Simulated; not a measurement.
# A single-molecule junction: (C≡C)2 chain with direct metal-carbon and tellurolate ends, between Ir atomic chains

Wanted: the relaxed junction, T(E), conductance and thermopower.

Method: DFT PBE, plane waves, PAW; relaxation of a junction, electrodes held but for their tips, in the first sound run; inputs show where later runs differ.

## 1. The structure

The cell holds 17 atoms: 12 Ir, 4 C and 1 Te. Its edges and angles: a = 9.050 Å, b = 7.000 Å, c = 33.753 Å, α = 90.0°, β = 90.0°, γ = 90.0°. Electrodes: Ir atomic chain; the apex atoms were set 8.453 Å apart; the free molecule is C#CC#C[TeH]. Regions: lower lead, 6 atoms (6 Ir); bridge, 5 atoms (4 C and 1 Te); upper lead, 6 atoms (6 Ir). Vacuum lies along a and b. The structure is stacked along c, and the current runs across the ab planes.

## 2. Relaxing the junction

The bridge and the electrodes' tips relax, while 8 atoms stay at the lead's spacing, so that the ends still repeat as a lead. A lower cutoff serves here, since only the geometry is wanted.

The input, input.yaml:

```yaml
crystal:
  lattice:
    - [9.05, 0.0, 0.0]
    - [0.0, 7.0, 0.0]
    - [0.0, 0.0, 33.7532773098]
  atoms:
    - { symbol: Ir, position: [0.359107687, 0.500000123, 0.0], spin: 1.0 }
    - { symbol: Ir, position: [0.359107687, 0.500000123, 0.068141531], spin: 1.0 }
    - { symbol: Ir, position: [0.359107687, 0.500000123, 0.136283062], spin: 1.0 }
    - { symbol: Ir, position: [0.359107687, 0.500000123, 0.204424594], spin: 1.0 }
    - { symbol: Ir, position: [0.359107687, 0.500000123, 0.272566125], spin: 1.0 }
    - { symbol: Ir, position: [0.359107687, 0.500000123, 0.340707656], spin: 1.0 }
    - { symbol: C, position: [0.432836407, 0.499999963, 0.39951381] }
    - { symbol: C, position: [0.475273353, 0.499999922, 0.433361607] }
    - { symbol: C, position: [0.524976596, 0.499999886, 0.473006169] }
    - { symbol: C, position: [0.567400809, 0.499999877, 0.506852063] }
    - { symbol: Te, position: [0.640892313, 0.499999971, 0.565570739] }
    - { symbol: Ir, position: [0.359107687, 0.500000123, 0.591150813], spin: 1.0 }
    - { symbol: Ir, position: [0.359107687, 0.500000123, 0.659292344], spin: 1.0 }
    - { symbol: Ir, position: [0.359107687, 0.500000123, 0.727433875], spin: 1.0 }
    - { symbol: Ir, position: [0.359107687, 0.500000123, 0.795575406], spin: 1.0 }
    - { symbol: Ir, position: [0.359107687, 0.500000123, 0.863716938], spin: 1.0 }
    - { symbol: Ir, position: [0.359107687, 0.500000123, 0.931858469], spin: 1.0 }
magnetization:
  spin_polarized: true
kpoints:
  mp_grid: { grid: [1, 1, 1] }
scf:
  occupations: { method: fermi_dirac, width: 0.1 }
hamiltonian:
  xc: pbe
relax:
  constraints: [{ sites: [0, 1, 2, 3, 13, 14, 15, 16] }]
  f_tol: 0.07
  max_steps: 30
basis:
  ecutwfc: "340 eV"
```

Command:

```sh
> dft run input.yaml --threads 8 --pin off --max-ram 16384MiB --backend cpu --events-out ev --progress --plain --runs-dir out
```

Numbers of over 12 decimals in the logs are rounded to 6 here.

The program printed:

```text
Warning: the atoms were moved onto the symmetric positions of the space group found under crystal.symmetry.tolerance 1.0e-5 (fractional; no operation is sought that the atoms, as they stand in a round, miss by more than twice it, and no atom is moved by as much as it), and the run uses the moved positions. Before a round's move an operation carried an atom to 2.62e-6 Å from where it should land, the largest such dist [...]
Warning: basis.ecutwfc = 340 eV is below the records' recommended 420 eV, and the density's cutoff is lower with it unless basis.ecutrho_ratio is high enough to keep the records' density cutoff: compare with a run at a higher cutoff
Engine: dft, aarch64-unknown-linux-gnu
Pseudopotentials: kind: paw
Pseudopotential: Ir, paw, valence charge 17, recommended cutoff 420 eV (normal), Ir.paw
Pseudopotential: C, paw, valence charge 4, recommended cutoff 420 eV (normal), C.paw
Pseudopotential: Te, paw, valence charge 16, recommended cutoff 420 eV (normal), Te.paw
Functional definition: PBE
  parameter kappa = 0.804
  parameter beta = 0.066725
  exchange = pbe_x(kappa = kappa, mu = beta*pi^2/3)
  correlation = pbe_c(beta = beta)
Crystal: 17 atoms, lattice volume = 2138.270 Å³
Basis set: ecut = 340 eV, 30535 PW (Γ), exchange–correlation on 120×90×432 points (8 copies of the dense FFT grid, shifted against one another)
Bands: 149, of which v1, the nominal top of the filled ones, is band 118 counted from 1 (117 counted from 0)
Symmetry: 2 space group operations
Space group: Pm (ITA 6), of the structure as read, at distance tolerance 1.3e-4 Å
Magnetic group: BNS 6.18 (UNI 25), of the structure as read, at distance tolerance 1.3e-4 Å
k-points: 1
Non-local potential: Ir, projectors of the file, l = 0: 3, l = 1: 2, l = 2: 2, l = 3: 1
Non-local potential: C, projectors of the file, l = 0: 2, l = 1: 2, l = 2: 1
Non-local potential: Te, projectors of the file, l = 0: 2, l = 1: 2, l = 2: 2, l = 3: 2
PAW form: soft (Blöchl's): semilocal exchange-correlation on the pseudo side does not see the compensation charge
PAW one-centre angular grid: Ir, 590 points (default); XC on 64 Gauss nodes
PAW one-centre angular grid: C, 110 points (default); XC on 64 Gauss nodes
PAW one-centre angular grid: Te, 590 points (default); XC on 64 Gauss nodes
Initial density: superposition of atomic densities (neutral atoms: chi_scale 0, normalization atom)
Starting moments: Σ|m| = 12 μB on 12 of 17 sites
Initial wavefunctions: pseudopotential atomic-orbital guess
Functional: x = pbe(κ = 0.804, μ = 0.219515), c = pbe(β = 0.066725)
SCF iter   1: F=—  HF=-151156.441334 eV  |F-HF|=—  |Δ(HF+E_count)|=         —  Δρ=1.59e-2 (↑1.59e-2 ↓1.40e-2)  dr2=3.20e1  dr2_m=6.32e-1  M=11.642 μB ∫|m|=11.686 μB  β_m=0.30  ethr=3.10e-3  ⟨swp⟩=7.5  Hψ=1181  notcnv=0  defer=4
Mixer restart at iter 1: flushing history
preconditioner: auto → LDOS  [metal: Δε(μ)=0.099 eV  Ē_g=4.919 eV  σ=0.100 eV  W_gap=0.24  n_scr=236 (ndim 8)  ℏωp=9.0 eV  f_vac=0.691  D(μ)=30.96/eV (n_scr^D=146)]
spin=Collinear: LDOS preconditioning applied to the charge; magnetization (m = ρ↑ − ρ↓) channel mixes plain (no charge-response kernel on spin).
SCF iter   2: F=—  HF=-151155.392954 eV  |F-HF|=—  |Δ(HF+E_count)|=    1.05e0  Δρ=1.05e-2 (↑1.05e-2 ↓8.86e-3)  dr2=1.50e1  dr2_m=3.24e-1  M=11.350 μB ∫|m|=11.402 μB  β_m=0.53  ethr=3.10e-3  ⟨swp⟩=3.0  Hψ=527  notcnv=0  defer=14
SCF iter   3: F=—  HF=-151155.797542 eV  |F-HF|=—  |Δ(HF+E_count)|=   4.05e-1  Δρ=2.81e-3 (↑2.81e-3 ↓2.33e-3)  dr2=1.83e0  dr2_m=3.08e-2  M=10.462 μB ∫|m|=10.566 μB  β_m=0.65  ethr=3.10e-3  ⟨swp⟩=3.0  Hψ=492  notcnv=0  defer=14
SCF iter   4: F=—  HF=-151155.743392 eV  |F-HF|=—  |Δ(HF+E_count)|=   5.42e-2  Δρ=1.32e-3 (↑1.26e-3 ↓1.32e-3)  dr2=8.44e-2  dr2_m=2.12e-2  M=9.744 μB ∫|m|=9.870 μB  β_m=0.69  ethr=7.75e-4  ⟨swp⟩=3.0  Hψ=527  notcnv=0  defer=14
SCF iter   5: F=—  HF=-151155.828610 eV  |F-HF|=—  |Δ(HF+E_count)|=         —  Δρ=1.78e-3 (↑1.49e-3 ↓1.78e-3)  dr2=3.56e-2  dr2_m=4.80e-2  M=8.715 μB ∫|m|=8.867 μB  β_m=0.69  ethr=3.58e-5  ⟨swp⟩=2.0  Hψ=439  notcnv=0  defer=14
SCF iter   6: F=—  HF=-151155.835745 eV  |F-HF|=—  |Δ(HF+E_count)|=   7.13e-3  Δρ=9.57e-4 (↑8.29e-4 ↓9.57e-4)  dr2=1.31e-2  dr2_m=1.46e-2  M=8.468 μB ∫|m|=8.622 μB  β_m=0.84  ethr=1.51e-5  ⟨swp⟩=2.0  Hψ=493  notcnv=0  defer=14
SCF iter   7: F=—  HF=-151155.848199 eV  |F-HF|=—  |Δ(HF+E_count)|=   1.25e-2  Δρ=5.32e-4 (↑4.80e-4 ↓5.32e-4)  dr2=2.57e-2  dr2_m=2.15e-3  M=8.189 μB ∫|m|=8.351 μB  β_m=0.67  ethr=5.56e-6  ⟨swp⟩=2.0  Hψ=514  notcnv=0  defer=14
SCF iter   8: F=—  HF=-151155.843646 eV  |F-HF|=—  |Δ(HF+E_count)|=   4.55e-3  Δρ=1.93e-4 (↑1.59e-4 ↓1.93e-4)  dr2=3.80e-4  dr2_m=5.35e-4  M=8.067 μB ∫|m|=8.234 μB  β_m=0.83  ethr=5.56e-6  ⟨swp⟩=2.0  Hψ=523  notcnv=0  defer=14
SCF iter   9: F=—  HF=-151156.000582 eV  |F-HF|=—  |Δ(HF+E_count)|=         —  Δρ=2.65e-3 (↑2.51e-3 ↓2.65e-3)  dr2=2.42e-2  dr2_m=1.22e-1  M=8.470 μB ∫|m|=8.589 μB  β_m=1.00  ethr=1.61e-7  ⟨swp⟩=3.0  Hψ=562  notcnv=0  defer=14  κ⁻¹=2.1e-5(r=6)
SCF iter  10: F=—  HF=-151155.843469 eV  |F-HF|=—  |Δ(HF+E_count)|=   1.57e-1  Δρ=2.21e-3 (↑1.91e-3 ↓2.21e-3)  dr2=9.19e-2  dr2_m=7.37e-2  M=8.304 μB ∫|m|=8.431 μB  β_m=0.83  ethr=2.12e-5  ⟨swp⟩=2.0  Hψ=537  notcnv=0  defer=14
SCF iter  11: F=—  HF=-151155.841913 eV  |F-HF|=—  |Δ(HF+E_count)|=   1.56e-3  Δρ=6.39e-4 (↑4.78e-4 ↓6.39e-4)  dr2=9.56e-3  dr2_m=5.21e-3  M=7.806 μB ∫|m|=7.952 μB  β_m=0.91  ethr=2.12e-5  ⟨swp⟩=2.0  Hψ=552  notcnv=0  defer=14
SCF iter  12: F=—  HF=-151155.844298 eV  |F-HF|=—  |Δ(HF+E_count)|=   2.38e-3  Δρ=2.53e-4 (↑2.53e-4 ↓2.50e-4)  dr2=3.09e-3  dr2_m=7.83e-4  M=7.834 μB ∫|m|=7.995 μB  β_m=0.87  ethr=4.05e-6  ⟨swp⟩=2.0  Hψ=497  notcnv=0  defer=14
SCF iter  13: F=—  HF=-151155.844422 eV  |F-HF|=—  |Δ(HF+E_count)|=   1.24e-4  Δρ=1.31e-4 (↑1.12e-4 ↓1.31e-4)  dr2=3.97e-4  dr2_m=2.52e-4  M=7.888 μB ∫|m|=8.054 μB  β_m=0.93  ethr=1.31e-6  ⟨swp⟩=2.0  Hψ=534  notcnv=0  defer=14
SCF iter  14: F=—  HF=-151155.844559 eV  |F-HF|=—  |Δ(HF+E_count)|=         —  Δρ=6.71e-5 (↑5.02e-5 ↓6.71e-5)  dr2=1.66e-4  dr2_m=4.85e-5  M=7.912 μB ∫|m|=8.083 μB  ethr=1.68e-7  ⟨swp⟩=2.0  Hψ=511  notcnv=0  defer=14
Mixer restart at iter 14: flushing history
SCF iter  15: F=—  HF=-151155.844360 eV  |F-HF|=—  |Δ(HF+E_count)|=         —  Δρ=1.09e-4 (↑9.00e-5 ↓1.09e-4)  dr2=2.41e-4  dr2_m=1.68e-4  M=7.997 μB ∫|m|=8.169 μB  β_m=0.93  ethr=1.61e-7  ⟨swp⟩=3.0  Hψ=474  notcnv=0  defer=14
[...]
[... from here on, the SCF cycles and remarks between the steps are left out ...]
relax step   4: F+E_penalty+E_count = -151157.26271029 eV  Δ(F+E_penalty+E_count) = -4.027e-1 eV  max|allowed force component| = 9.953e-1 eV/Å  Δτ_max = 0.1953 Å  (9 SCF iters, dr2 threshold 1.00e-4 eV, accepted)
relax step   5: F+E_penalty+E_count = -151157.71263388 eV  Δ(F+E_penalty+E_count) = -4.499e-1 eV  max|allowed force component| = 1.050e0 eV/Å  Δτ_max = 0.2000 Å  (8 SCF iters, dr2 threshold 1.00e-4 eV, accepted)
relax step   6: F+E_penalty+E_count = -151158.02082481 eV  Δ(F+E_penalty+E_count) = -3.082e-1 eV  max|allowed force component| = 7.731e-1 eV/Å  Δτ_max = 0.1963 Å  (8 SCF iters, dr2 threshold 1.00e-4 eV, accepted)
relax step   7: F+E_penalty+E_count = -151158.28426804 eV  Δ(F+E_penalty+E_count) = -2.634e-1 eV  max|allowed force component| = 6.274e-1 eV/Å  Δτ_max = 0.2000 Å  (8 SCF iters, dr2 threshold 1.00e-4 eV, accepted)
relax step   8: F+E_penalty+E_count = -151158.48331098 eV  Δ(F+E_penalty+E_count) = -1.990e-1 eV  max|allowed force component| = 4.650e-1 eV/Å  Δτ_max = 0.2000 Å  (8 SCF iters, dr2 threshold 1.00e-4 eV, accepted)
relax step   9: F+E_penalty+E_count = -151158.64457390 eV  Δ(F+E_penalty+E_count) = -1.613e-1 eV  max|allowed force component| = 1.728e-1 eV/Å  Δτ_max = 0.2000 Å  (7 SCF iters, dr2 threshold 1.00e-4 eV, accepted)
relax step  10: F+E_penalty+E_count = -151158.68822006 eV  Δ(F+E_penalty+E_count) = -4.365e-2 eV  max|allowed force component| = 8.975e-2 eV/Å  Δτ_max = 0.1556 Å  (16 SCF iters, accepted)
relax step  11: F+E_penalty+E_count = -151158.68890451 eV  Δ(F+E_penalty+E_count) = -6.845e-4 eV  max|allowed force component| = 1.499e-1 eV/Å  Δτ_max = 0.0318 Å  (11 SCF iters, accepted)
relax step  12: F+E_penalty+E_count = -151158.68938422 eV  Δ(F+E_penalty+E_count) = -4.797e-4 eV  max|allowed force component| = 2.039e-2 eV/Å  Δτ_max = 0.0077 Å  (5 SCF iters, dr2 threshold 6.06e-6 eV, accepted)
iter 1 solved again at ethr=9.82e-11 eV; its pass at ethr=3.10e-3 eV (dr2=2.32e-7 eV) is discarded
SCF iter   1: F=—  HF=-151158.689385 eV  |F-HF|=—  |Δ(HF+E_count)|=         —  Δρ=3.02e-6 (↑2.97e-6 ↓3.02e-6)  dr2=2.30e-7  dr2_m=1.33e-7  M=4.773 μB ∫|m|=4.874 μB  β_m=0.65  ethr=9.82e-11  ⟨swp⟩=1.0  Hψ=704  notcnv=0  defer=18
preconditioner: auto → LDOS  [metal: Δε(μ)=0.054 eV  Ē_g=5.245 eV  σ=0.100 eV  W_gap=0.13  n_scr=112 (ndim 8)  ℏωp=9.2 eV  f_vac=0.713  D(μ)=29.57/eV (n_scr^D=134)]
spin=Collinear: LDOS preconditioning applied to the charge; magnetization (m = ρ↑ − ρ↓) channel mixes plain (no charge-response kernel on spin).
SCF iter   2: F=—  HF=-151158.689385 eV  |F-HF|=—  |Δ(HF+E_count)|=   1.86e-7  Δρ=2.20e-6 (↑2.14e-6 ↓2.20e-6)  dr2=7.19e-8  dr2_m=8.12e-8  M=4.773 μB ∫|m|=4.873 μB  β_m=0.63  ethr=9.73e-11  ⟨swp⟩=3.0  Hψ=521  notcnv=0  defer=18
SCF iter   3: F=-151158.689385 eV  HF=-151158.689385 eV  |F-HF|=1.95e-9  |Δ(HF+E_count)|=   2.59e-8  Δρ=1.29e-6 (↑1.03e-6 ↓1.29e-6)  dr2=3.57e-8  dr2_m=2.21e-8  M=4.773 μB ∫|m|=4.873 μB  ethr=3.05e-11  ⟨swp⟩=2.0  Hψ=960  notcnv=0
SCF 13 converged in 3 iterations: F = -151158.689385 eV  dr2 = 3.57e-8
relax step  13: F+E_penalty+E_count = -151158.68938502 eV  Δ(F+E_penalty+E_count) = -7.933e-7 eV  max|allowed force component| = 2.052e-2 eV/Å  Δτ_max = 0.0000 Å  (3 SCF iters, accepted)
an SCF from ferrimagnetic starting moments (1.00, 1.00, 1.00, 1.00, -1.00, 1.00, 0.00, 0.00, 0.00, 0.00, 0.00, 1.00, 1.00, 1.00, 1.00, 1.00, 1.00 Bohr magnetons, atom by atom) was not made, so that it is not known whether that order lies lower: the deck asks for what bars it, or types moments that do (magnetization.spin_polarized, in the input reference, names some of the keys), or the run goes by scf.lower_state_search: light, the default, which as a rule tries one only behind a close that has lost an order of both signs, or on which an open d or half-filled 4f shell of a PAW file has lost a moment that was set nearer to Hund's than to what is left; [rest of the remark cut]
SCF converged after 3 iterations
Magnetization: 4.7728 μB (120.3864 up, 115.6136 down)
Absolute magnetization: 4.8739 μB (∫|ρ↑−ρ↓|, with the PAW one-centre terms)
Spin contamination: 0.1330 ħ² per cell (⟨S²⟩ above its minimum at these occupations)
Per-site moments (μB) at R_I (Å): [(0.474632, 0.948750), (0.362312, 0.948750), (0.289313, 0.948750), (0.208167, 0.948750), (0.252034, 0.950359), (0.137749, 0.764606), (-0.00375293, 0.527670), (0.00416338, 0.527670), (-0.000638565, 0.521854), (0.00289835, 0.521854), (0.00127961, 0.837630), (0.177939, 0.944084), (0.186054, 0.944084), (0.163648, 0.948750), (0.259478, 0.948750), (0.359702, 0.948750), (0.479686, 0.948750)]
Free energy (F): -151158.689385 eV
Harris-Foulkes:  -151158.689385 eV  (|F-HF|=1.95e-9)
Internal energy: -151157.713839 eV  (E = F + TS)
E sigma→0 (E₀):  -151158.201612 eV
Entropy (-TS):   -0.975546 eV (-57.385 meV/atom)
Fermi energy:    -2.650547 eV
--- Per-component energies (eV) ---
  E_band       = -7057.573293
  E_kinetic    = 7956.392461
  E_local      = -67225.930554  (includes V_loc(G=0)·N_el)
  E_nonlocal   = 715.497523
  E_hartree    = 29280.382620
  E_xc         = -3471.118741
  E_vxc        = -3857.475896  (∫ρ·V_xc dr)
  E_paw        = -115751.037530  (= ΣΔE_a)
  E_vpaw       = -3206.835520  (= ΣTr[D̂ρ^β])
  E_aug_tail   = 0.005610  (compensation charges beyond the density's cutoff)
  E_ewald      = -2661.905227
  E_smearing   = -0.975546  (= −TS)
  E_closure    = 0.000000  (closes the sum)
  Σ components = -151158.689385   (vs F -151158.689385, Δ=0.00e0)
--- Forces (eV/Å), atoms counted from 1 ---
  atom   1  Ir     0.02207271     0.00000000    -0.07050756
  atom   2  Ir     0.06879613    -0.00000000     0.26054488
  atom   3  Ir     0.23794346     0.00000000     0.07523239
  atom   4  Ir    -0.30791674     0.00000000     0.18477664
  atom   5  Ir     0.00700613    -0.00000000     0.00041845
  atom   6  Ir    -0.00159983    -0.00000000     0.00567596
  atom   7  C     -0.00274114     0.00000000    -0.01608687
  atom   8  C      0.00217178     0.00000000     0.00973939
  atom   9  C     -0.00033869     0.00000000     0.01641730
  atom  10  C     -0.00390353     0.00000000    -0.02051666
  atom  11  Te     0.00552015     0.00000000     0.00498817
  atom  12  Ir    -0.00454477     0.00000000    -0.00464347
  atom  13  Ir     0.00747350    -0.00000000    -0.00105446
  atom  14  Ir    -0.30563333     0.00000000    -0.25302470
  atom  15  Ir     0.19754473    -0.00000000    -0.01026240
  atom  16  Ir     0.15168247     0.00000000    -0.17467515
  atom  17  Ir    -0.07355283     0.00000000    -0.00700526
  max |Σ_I F_I| component: 1.98e-5 eV/Å
--- Relaxed structure (13 steps of the walk, 13 accepted, 0 SCFs on fresh bases) ---
  F+E_penalty+E_count = -151158.68938502 eV   max|allowed force component| = 2.052e-2 eV/Å
  atoms:
    - { symbol: Ir, position: [0.359107687, 0.500000, 0.0] }
    - { symbol: Ir, position: [0.359107687, 0.500000, 0.068142] }
    - { symbol: Ir, position: [0.359107687, 0.500000, 0.136283] }
    - { symbol: Ir, position: [0.359107687, 0.500000, 0.204425] }
    - { symbol: Ir, position: [0.491693, 0.500000, 0.262755] }
    - { symbol: Ir, position: [0.367108, 0.500000, 0.322280] }
    - { symbol: C, position: [0.429276, 0.500000, 0.374605] }
    - { symbol: C, position: [0.451535, 0.500000, 0.412030] }
    - { symbol: C, position: [0.468341, 0.500000, 0.451159] }
    - { symbol: C, position: [0.483942, 0.500000, 0.488405] }
    - { symbol: Te, position: [0.570507, 0.500000, 0.543908] }
    - { symbol: Ir, position: [0.412652, 0.500000, 0.605934] }
    - { symbol: Ir, position: [0.495846, 0.500000, 0.669966] }
    - { symbol: Ir, position: [0.359107687, 0.500000, 0.727434] }
    - { symbol: Ir, position: [0.359107687, 0.500000, 0.795575] }
    - { symbol: Ir, position: [0.359107687, 0.500000, 0.863717] }
    - { symbol: Ir, position: [0.359107687, 0.500000, 0.931858] }
```

Elapsed: 71 s, on 8 threads of Arm Neoverse V2, shared host; peak memory 2 GiB.

Relaxation path:

```tsv
step	energy less that of the first step (eV)	largest force component (eV/Å)
1	0.0000	5.8338
2	-0.5963	2.4297
3	-1.0155	0.9879
4	-1.4182	0.9953
5	-1.8681	1.0501
6	-2.1763	0.7731
7	-2.4397	0.6274
8	-2.6388	0.4650
9	-2.8000	0.1728
10	-2.8437	0.0898
11	-2.8444	0.1499
12	-2.8448	0.0204
13	-2.8448	0.0205
```

Forces are held to the 2 operations that the run works with; a distortion that breaks them can't arise in this run.

The atoms that moved most (Å):

```tsv
atom	dx	dy	dz	length
Ir13	1.237	0.000	0.360	1.289
Ir5	1.200	0.000	-0.331	1.245
C10	-0.755	0.000	-0.623	0.979
Te11	-0.637	0.000	-0.731	0.970
C9	-0.513	0.000	-0.737	0.898
C7	-0.032	0.000	-0.841	0.841
C8	-0.215	0.000	-0.720	0.751
Ir12	0.485	0.000	0.499	0.696
```

The relaxed structure:

```cif
data_structure
_symmetry_space_group_name_H-M 'P 1'
_symmetry_Int_Tables_number 1
_cell_length_a 9.0500
_cell_length_b 7.0000
_cell_length_c 33.7533
_cell_angle_alpha 90.000
_cell_angle_beta 90.000
_cell_angle_gamma 90.000
_cell_volume 2138.27
loop_
_atom_site_label
_atom_site_type_symbol
_atom_site_fract_x
_atom_site_fract_y
_atom_site_fract_z
_atom_site_occupancy
Ir1 Ir 0.35911 0.50000 0.00000 1
Ir2 Ir 0.35911 0.50000 0.06814 1
Ir3 Ir 0.35911 0.50000 0.13628 1
Ir4 Ir 0.35911 0.50000 0.20442 1
Ir5 Ir 0.49169 0.50000 0.26275 1
Ir6 Ir 0.36711 0.50000 0.32228 1
C7 C 0.42928 0.50000 0.37460 1
C8 C 0.45153 0.50000 0.41203 1
C9 C 0.46834 0.50000 0.45116 1
C10 C 0.48394 0.50000 0.48841 1
Te11 Te 0.57051 0.50000 0.54391 1
Ir12 Ir 0.41265 0.50000 0.60593 1
Ir13 Ir 0.49585 0.50000 0.66997 1
Ir14 Ir 0.35911 0.50000 0.72743 1
Ir15 Ir 0.35911 0.50000 0.79558 1
Ir16 Ir 0.35911 0.50000 0.86372 1
Ir17 Ir 0.35911 0.50000 0.93186 1
```

Numbers from this step:

* energy at zero smearing: -151158.2016 eV
* total moment: 4.773 μB
* absolute moment: 4.874 μB

Site moment by atom:

```tsv
atom	site moment (μB)
Ir1	0.475
Ir2	0.362
Ir3	0.289
Ir4	0.208
Ir5	0.252
Ir6	0.138
C7	-0.004
C8	0.004
C9	-0.001
C10	0.003
Te11	0.001
Ir12	0.178
Ir13	0.186
Ir14	0.164
Ir15	0.259
Ir16	0.360
Ir17	0.480
```

The largest force component on a free atom ends at 0.021 eV/Å, under the limit of 0.07. The apex atoms end 9.58 Å apart, and their nearest bridge atoms lie at 1.85 Å (Ir–C) and 2.53 Å (Ir–Te).

(Continued in part 2 of 3.)

[Logs are printed without paths, hosts, clocks, repeated set-up lines and the standing remarks that a program may print on its own settings, such as how far it seeks lower states.]

[Hosts, paths, dates, database ids (printed as entryN), source tags and the programs' standing remarks are cut or masked in the printed files.]
